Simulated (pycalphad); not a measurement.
# Phase fractions of Al-60.72Cr (at.%)

All values are pycalphad results on the COST 507 light-alloy database (1999) (1 atm), not direct measurements. These are 1990s assessments: newer ones move some temperatures and phases. Amounts are mole fractions of atoms. Kinetics are ignored, which matters at the lower temperatures.

```csv
T (°C),liquid,bcc,AL8CR5_L,ALCR2
1577,0.525,0.475,-,-
1502,0.230,0.770,-,-
1427,-,1.000,-,-
1052,-,1.000,-,-
977,-,0.992,0.008,-
902,-,0.925,0.075,-
827,-,-,0.211,0.789
752,-,-,0.211,0.789
677,-,-,0.211,0.789
602,-,-,0.211,0.789
527,-,-,0.211,0.789
452,-,-,0.211,0.789
377,-,-,0.211,0.789
302,-,-,0.211,0.789
227,-,-,0.211,0.789
```

Database names, with the compositions (at.%) that they take in these runs: AL8CR5_L: Al 62 Cr 38; ALCR2: Cr 67 Al 33.
